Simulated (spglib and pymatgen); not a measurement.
Space group P6₃/mmc (No. 194); a = b = 4.947 Å, c = 16.060 Å, α = β = 90.00°, γ = 120.00°

```csv
atom,site,symmetry,x,y,z
Dy,2d,-6m2,0.6667,0.3333,0.2500
Mg,4f,3m.,0.6667,0.3333,0.0322
Cu,12k,.m.,0.1679,0.3358,0.1234
Cu,2b,-6m2,0.0000,0.0000,0.2500
Cu,2a,-3m.,0.0000,0.0000,0.0000
Cu,2c,-6m2,0.3333,0.6667,0.2500
```

Problem. Describe the stacking of atomic layers parallel to (100) and the surface mesh of an ideal cut.

Solution. Surface mesh 4.947 Å × 16.060 Å, angle 90.0°, area 79.45 Å². The stacking repeats (up to a lateral shift) every 4.284 Å. Layers (atoms within 0.1 Å grouped), per mesh:

```csv
layer,height (Å),atoms,gap to next (Å)
1,0.01,Cu3 Mg2 Dy,0.71
2,0.72,Cu4,0.72
3,1.44,Cu4,0.72
4,2.16,Cu4,0.71
5,2.87,Dy Mg2 Cu3,1.42
```

The structure is the DFT-relaxed one (GGA, GGA+U or r2SCAN) of Materials Project entry mp-13225. By spglib and pymatgen, symprec 0.01 Å.
